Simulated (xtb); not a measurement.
ReO₃Cl, SMILES [O]=[Re](=[O])(=[O])[Cl], multiplicity 1. All values are semi-empirical tight-binding results from xtb (GFN2-xTB unless named), good for trends rather than for accurate numbers. Coordinates come from a GFN2-xTB optimisation. The spin state was assumed, not searched. The isomer is the one that the SMILES or the coordinates give; other isomers of the formula were not compared.

Optimised geometry:

Bond lengths (Å): Re1–O2 1.663, Re1–O3 1.663, Re1–O4 1.663, Re1–Cl5 2.119. Bond angles (°): O2–Re1–O3 111.3, O2–Re1–O4 111.3, O2–Re1–Cl5 107.6, O3–Re1–O4 111.3, O3–Re1–Cl5 107.6, O4–Re1–Cl5 107.6.
Charge 0, spin multiplicity 1.

For metal compounds this method's bond lengths and energies can be far off.

Computed properties:
```
Item                                           Result
-------------------------------------  --------------
point group as xtb finds it                       C3v
orbital gap                                   3.52 eV
zero-point energy                        5.9 kcal/mol
G − E(el) at 298.15 K (modified RRHO)  -13.3 kcal/mol
```

Computed atomic charges and the Wiberg bond orders between heavy atoms:
charges (e) Re1 0.88, O2 -0.30, O3 -0.30, O4 -0.30, Cl5 0.02. Bond orders Re1–O2 2.06, Re1–O3 2.06, Re1–O4 2.06, Re1–Cl5 1.29.
